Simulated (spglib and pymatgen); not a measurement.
Space group P3 (No. 143); a = b = 9.535 Å, c = 5.183 Å, α = β = 90.00°, γ = 120.00°

```csv
atom,site,symmetry,x,y,z
Li,1c,3..,0.6667,0.3333,0.2750
Li,1a,3..,0.0000,0.0000,0.7790
Ti,1b,3..,0.3333,0.6667,0.3362
I,3d,1,0.0046,0.3052,0.2163
I,3d,1,0.6488,0.0097,0.7036
O,3d,1,0.5777,0.1166,0.5011
O,3d,1,0.0898,0.2194,0.9957
O,3d,1,0.1477,0.5250,0.1185
O,3d,1,0.2762,0.4747,0.5553
O,3d,1,0.4475,0.1717,0.0338
O,3d,1,0.2195,0.1629,0.5429
```

Q: Expand the sites to the full conventional cell.

A: 27 atoms, in fractional coordinates:

| atom | x | y | z |
|---|---|---|---|
| Li | 0.6667 | 0.3333 | 0.2750 |
| Li | 0.0000 | 0.0000 | 0.7790 |
| Ti | 0.3333 | 0.6667 | 0.3362 |
| I | 0.0046 | 0.3052 | 0.2163 |
| I | 0.3006 | 0.9954 | 0.2163 |
| I | 0.6948 | 0.6994 | 0.2163 |
| I | 0.3609 | 0.3512 | 0.7036 |
| I | 0.6488 | 0.0097 | 0.7036 |
| I | 0.9903 | 0.6391 | 0.7036 |
| O | 0.5389 | 0.4223 | 0.5011 |
| O | 0.5777 | 0.1166 | 0.5011 |
| O | 0.8834 | 0.4611 | 0.5011 |
| O | 0.0898 | 0.2194 | 0.9957 |
| O | 0.1296 | 0.9102 | 0.9957 |
| O | 0.7806 | 0.8704 | 0.9957 |
| O | 0.1477 | 0.5250 | 0.1185 |
| O | 0.3773 | 0.8523 | 0.1185 |
| O | 0.4750 | 0.6227 | 0.1185 |
| O | 0.1985 | 0.7238 | 0.5553 |
| O | 0.2762 | 0.4747 | 0.5553 |
| O | 0.5253 | 0.8015 | 0.5553 |
| O | 0.4475 | 0.1717 | 0.0338 |
| O | 0.7242 | 0.5525 | 0.0338 |
| O | 0.8283 | 0.2758 | 0.0338 |
| O | 0.2195 | 0.1629 | 0.5429 |
| O | 0.8371 | 0.0566 | 0.5429 |
| O | 0.9434 | 0.7805 | 0.5429 |

Coordinates from mp-1222778 of the Materials Project (computed, not measured). Worked out with spglib and pymatgen to 0.01 Å.
